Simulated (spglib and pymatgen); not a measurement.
FeCu3S4 in I-42m

Space group I-42m (No. 121); a = b = 5.223 Å, c = 10.335 Å, α = β = γ = 90.00°

```tsv
atom	site	symmetry	x	y	z
Fe	2a	-42m	0.0000	0.0000	0.0000
Cu	2b	-42m	0.0000	0.0000	0.5000
Cu	4d	-4..	0.0000	0.5000	0.2500
S	8i	..m	0.2436	0.2436	0.1225
```

**Question.** Decompose the zone-centre vibrations into irreducible representations and say which are IR or Raman active.

**Answer.** Point group -42m, 8 atoms in the primitive cell, 24 modes. Γ = 2A1 + A2 + 2B1 + 5B2 + 7E. Acoustic: B2 + E. IR active: 4B2 + 6E. Raman active: 2A1 + 2B1 + 4B2 + 6E. Silent: A2. (Labels as in phonopy's character tables, standard setting.)

**Question.** Can this crystal be polar, piezoelectric or chiral, and how many independent tensor components has it?

**Answer.** 
- Point group = -42m
- Centre of inversion = no
- Chiral (Sohncke) group = no
- Spontaneous polarisation = forbidden
- Dielectric tensor = 2 independent; non-zero ε11, ε22, ε33
- Piezoelectric tensor = 2 independent; non-zero d14, d25, d36
- Elastic tensor = 6 independent; non-zero C11, C12, C13, C22, C23, C33, C44, C55, C66

(Cartesian frame: a along x, b in the xy plane; Voigt indices.)

Coordinates from mp-1078387 of the Materials Project (computed, not measured). Worked out with spglib and pymatgen to 0.01 Å.
